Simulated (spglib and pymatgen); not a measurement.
Space group Fm-3m (No. 225); a = b = c = 6.5437 Å, α = β = γ = 90.00°

```tsv
atom	site	symmetry	x	y	z
Li	8c	-43m	0.2500	0.2500	0.2500
Li	4b	m-3m	0.5000	0.5000	0.5000
Sn	4a	m-3m	0.0000	0.0000	0.0000
```

### Question
How many optical modes are there at Γ, of which symmetry, and which show in IR and Raman spectra?

### Answer
Point group m-3m, 4 atoms in the primitive cell, 12 modes. Γ = T2g + 3T1u. Acoustic: T1u. IR active: 2T1u. Raman active: T2g. Silent: none. (Labels as in phonopy's character tables, standard setting.)

Coordinates from mp-1185265 of the Materials Project (computed, not measured). Worked out with spglib and pymatgen to 0.01 Å.
